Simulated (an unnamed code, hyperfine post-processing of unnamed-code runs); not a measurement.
# Reading the 7Li spectrum of LiMnP3O9

Calculated values: DFT, PBEsol+U, plane-wave PAW, default files (PAW set soft_2), collinear spin, scalar-relativistic (unnamed code), contact and point-dipole shifts scaled to 330 K with Θ = 0 K (a pure Curie law); spin-only moments, above the ordering temperature.

```xyz
28
Lattice="6.4827 0.0000 0.0000 -3.2414 5.6142 0.0000 0.0000 0.0000 9.8448" Properties=species:S:1:pos:R:3 pbc="T T T"
Mn    3.2414    1.8714    0.0000
Mn    3.2414    1.8714    4.9224
P    -0.7602    5.2820    2.4612
P     0.7602    5.2820    7.3836
P     1.7131    3.6315    2.4612
P     0.9529    2.3148    7.3836
P    -1.7131    3.6315    7.3836
P    -0.9529    2.3148    2.4612
O     4.3536    0.3470    6.0896
O    -0.6388    2.4434    7.3836
O     5.1176    1.6703    3.7552
O     5.1176    1.6703    1.1672
O     1.4447    3.8393    7.3836
O     0.6388    2.4434    2.4612
O     4.3536    0.3470    8.6775
O     0.8059    4.9458    2.4612
O     4.0053    3.5968    6.0896
O     4.0053    3.5968    8.6775
O    -0.8059    4.9458    7.3836
O     2.4774    3.5968    3.7552
O     2.1291    0.3470    1.1672
O     2.1291    0.3470    3.7552
O     1.3651    1.6703    8.6775
O     1.3651    1.6703    6.0896
O    -1.4447    3.8393    2.4612
O     2.4774    3.5968    1.1672
Li    0.0000    0.0000    0.0000
Li    0.0000    0.0000    4.9224
```

7Li MAS at 7.05 T (116.7 MHz), 62.5 kHz, 330 K; contact and dipolar shift alone, no orbital or quadrupolar part; lines under 1.5 % of the strongest are left out. Lines of the NMR spectrum (strongest = 100):

| position (ppm) | intensity |
| --- | --- |
| -974.7 | 7.5 |
| -439.0 | 17 |
| 96.7 | 100 |
| 632.5 | 30 |
| 1168.2 | 2.2 |

**Question.** Which lines are isotropic ones rather than spinning sidebands, and which Li atoms give them?

Sidebands are spaced by 536 ppm (the spinning rate over the resonance of 116.7 MHz). An isotropic line need not be the tallest: it is the area-weighted centre of its own family of sidebands, and the one that stays put when the rate is changed. Isotropic shifts: 97 ppm for atom 27 and the 1 atom equivalent to it (3 Mn through links of 106° (6)), reduced anisotropy -940 ppm.

Measured cost of this study's runs, whether or not they are used above (unnamed code, LiMnP3O9, 28 atoms), all on 4 threads of Intel Xeon Platinum 8375C at 2.90GHz (Ice Lake), shared host:

| run | level | k-mesh | cutoff | runs | wall time |
| --- | --- | --- | --- | --- | --- |
| relaxation of atoms and fields at the nuclei | PBEsol+U, spin-polarised | 4×4×2 | 420 eV | 1 | 46 s |
| SCF and fields at the nuclei | PBEsol+U, spin-polarised | 4×4×3 | 420 eV | 2 | 21 to 22 s each |
| SCF and fields at the nuclei | r2SCAN, spin-polarised | 4×4×3 | 500 eV | 1 | 41 s |
| SCF and fields at the nuclei | PBEsol, spin-polarised | 4×4×3 | 420 eV | 1 | 18 s |
| SCF and fields at the nuclei (altered settings) | PBEsol+U, spin-polarised | 3×3×2 | 420 eV | 1 | 16 s |

[Logs are printed without paths, hosts, clocks, repeated set-up lines and the standing remarks that a program may print on its own settings, such as how far it seeks lower states.]

[Hosts, paths, dates, database ids (printed as entryN), source tags and the programs' standing remarks are cut or masked in the printed files.]
